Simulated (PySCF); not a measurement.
Gas-phase reaction: MgCl₂ + 3 MgBr₂ ⇌ 4 MgBr + 2 BrCl

Energies from PySCF, thermal terms from the rigid-rotor harmonic-oscillator model, ideal gas at 1 bar. † marks an energy on the PBE0/def2-TZVP geometry and frequencies. CCSD(T) freezes the core. Open shells (unrestricted): MgBr (multiplicity 2); the rest are closed-shell singlets. For Mg the outer core is correlated in a valence basis, which is rough. Br: all electrons, no relativistic terms. CCSD(T) isn't extrapolated to the basis-set limit.

| level | ΔH°(298 K), kJ |
|---|---|
| CCSD(T)/def2-SVP† | ___ |
| CCSD(T)/def2-TZVPP† | ___ |
| M06-2X/def2-TZVP† | 1241 |
| PBE/def2-TZVP† | 1183 |
| PBE0/def2-QZVP† | ___ |
| LDA/def2-TZVP† | ___ |
| ωB97M-V/def2-TZVP† | 1307 |
| ωB97X-V/def2-TZVP† | 1303 |

Task: Fill in the missing entries.

Result: 
- CCSD(T)/def2-SVP†, ΔH°(298 K), kJ: 1319
- CCSD(T)/def2-TZVPP†, ΔH°(298 K), kJ: 1272
- PBE0/def2-QZVP†, ΔH°(298 K), kJ: 1232
- LDA/def2-TZVP†, ΔH°(298 K), kJ: 1216
